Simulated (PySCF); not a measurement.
Gas-phase reaction: 3 GeHCl + 2 GeH3 → GeHCl3 + 4 GeH2

Computed with PySCF (xtb for GFN2) and rigid-rotor harmonic-oscillator thermochemistry at 1 bar. † marks an energy on the PBE0/def2-TZVP geometry and frequencies; other levels use their own. Open shells (unrestricted): GeH3 (multiplicity 2); the rest are closed-shell singlets. GFN2 has no spin-polarisation term. Ge: all electrons, no relativistic terms. GeHCl, GeH3, GeH2: computed as isolated molecules; such fragments, hydroxides, amides, oligomers or adducts are transient or little studied in the gas.

PBE0/def2-QZVP† gives ΔH°(298 K) = 81 kJ.

What do GFN2-xTB, r2SCAN/def2-TZVP†, ωB97M-V/def2-TZVP† give?

GFN2-xTB: -20 kJ; r2SCAN/def2-TZVP†: 97 kJ; ωB97M-V/def2-TZVP†: 48 kJ. For scale, ΔH°(298 K) is 81 kJ at this level, 48 kJ at ωB97M-V/def2-TZVP†, and runs from -20 to 97 kJ over the 20 levels computed.
